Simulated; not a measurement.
Isomers of C2H6GeO, B3LYP-D3(BJ)/def2-TZVP minima from an xTB search, which can miss the lowest.
Isomer 1, SMILES C=[CH][GeH2][OH] (charge 0, multiplicity 1):
```xyz
10

C     -1.7198     0.2760    -0.4154
C     -0.7732    -0.4915     0.1161
Ge     0.9820     0.1981     0.5961
O      2.2573    -0.6607    -0.3367
H     -1.5631     1.3335    -0.6035
H     -2.6966    -0.1133    -0.6843
H     -0.9770    -1.5450     0.2855
H      1.3701    -0.0930     2.0521
H      1.0111     1.7093     0.2765
H      2.1093    -0.6135    -1.2864
```
Isomer 2, SMILES C[O][Ge][CH3] (charge 0, multiplicity 1):
```xyz
10

C      1.54589     0.25965    -0.01958
O      1.17696    -0.56744     1.06683
Ge    -0.44245    -1.08171     1.65189
C     -1.64179    -0.14524     0.31914
H      2.15659    -0.31569    -0.72064
H      2.14666     1.09395     0.35214
H      0.68447     0.66272    -0.55749
H     -1.50813     0.93978     0.35632
H     -2.68400    -0.37232     0.55002
H     -1.43420    -0.47371    -0.70330
```

Frozen-core correlation. Filled d and f shells under p-block atoms count as core. MP2 and its Hartree–Fock in cc-pVQZ are density fitted.

Codes used: the program with Gaussian orbitals. Each number belongs to the level named beside it.

The energy of isomer 2 above isomer 1 is E(isomer 2) − E(isomer 1). Total energies (hartree):

```
level                 isomer 2       isomer 1
---------------  -------------  -------------
HF/cc-pVTZ       -2229.5470246  -2229.5524643
MP2/cc-pVTZ      -2230.2413895  -2230.2433511
HF/cc-pVQZ       -2229.5620050  -2229.5682705
MP2/cc-pVQZ      -2230.3038102  -2230.3072206
CCSD(T)/cc-pVTZ  -2230.3069043  -2230.3073861
```

Work out the energy of isomer 2 above isomer 1 at the basis-set limit: extrapolate the MP2 correlation part as X⁻³, take Hartree–Fock from the larger set, and add the CCSD(T) − MP2 difference of cc-pVTZ.


1. Differences (1 hartree = 627.509 kcal/mol): HF/cc-pVTZ 3.414; MP2/cc-pVTZ 1.231; HF/cc-pVQZ 3.932; MP2/cc-pVQZ 2.140; CCSD(T)/cc-pVTZ 0.302.
2. Correlation parts, MP2 less HF: -2.183 in cc-pVTZ (X = 3), -1.792 in cc-pVQZ (X = 4).
3. Limit (4³·(-1.792) − 3³·(-2.183))/(4³ − 3³) = -1.506; with HF/cc-pVQZ it gives 2.425.
4. CCSD(T) less MP2 in cc-pVTZ: -0.929.
Result: 1.50 kcal/mol, against 1.23 at MP2/cc-pVTZ. It is an estimate of this method's limit, not of the exact value.
